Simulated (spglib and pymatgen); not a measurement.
Space group R-3, hexagonal axes (No. 148); a = 5.1393 Å, b = 5.1393 Å, c = 13.9740 Å, α = 90.00°, β = 90.00°, γ = 120.00°

```csv
atom,site,symmetry,x,y,z
Mg,3b,-3.,0.0000,0.0000,0.5000
W,3a,-3.,0.0000,0.0000,0.0000
F,18f,1,0.3863,0.0032,0.2486
```

Question: Generate every atomic position in the conventional cell.

Answer: 24 atoms, in fractional coordinates:

| atom | x | y | z |
|---|---|---|---|
| Mg | 0.0000 | 0.0000 | 0.5000 |
| Mg | 0.3333 | 0.6667 | 0.1667 |
| Mg | 0.6667 | 0.3333 | 0.8333 |
| W | 0.0000 | 0.0000 | 0.0000 |
| W | 0.3333 | 0.6667 | 0.6667 |
| W | 0.6667 | 0.3333 | 0.3333 |
| F | 0.0032 | 0.6169 | 0.7514 |
| F | 0.0498 | 0.7196 | 0.0847 |
| F | 0.0530 | 0.3365 | 0.5819 |
| F | 0.2804 | 0.3301 | 0.0847 |
| F | 0.2836 | 0.9470 | 0.5819 |
| F | 0.3301 | 0.0498 | 0.9153 |
| F | 0.3365 | 0.2836 | 0.4181 |
| F | 0.3831 | 0.3863 | 0.7514 |
| F | 0.3863 | 0.0032 | 0.2486 |
| F | 0.6137 | 0.9968 | 0.7514 |
| F | 0.6169 | 0.6137 | 0.2486 |
| F | 0.6635 | 0.7164 | 0.5819 |
| F | 0.6699 | 0.9502 | 0.0847 |
| F | 0.7164 | 0.0530 | 0.4181 |
| F | 0.7196 | 0.6699 | 0.9153 |
| F | 0.9470 | 0.6635 | 0.4181 |
| F | 0.9502 | 0.2804 | 0.9153 |
| F | 0.9968 | 0.3831 | 0.2486 |

The structure is the DFT-relaxed one (GGA, GGA+U or r2SCAN) of Materials Project entry mp-1407403. Analysis: spglib and pymatgen, 0.01 Å.
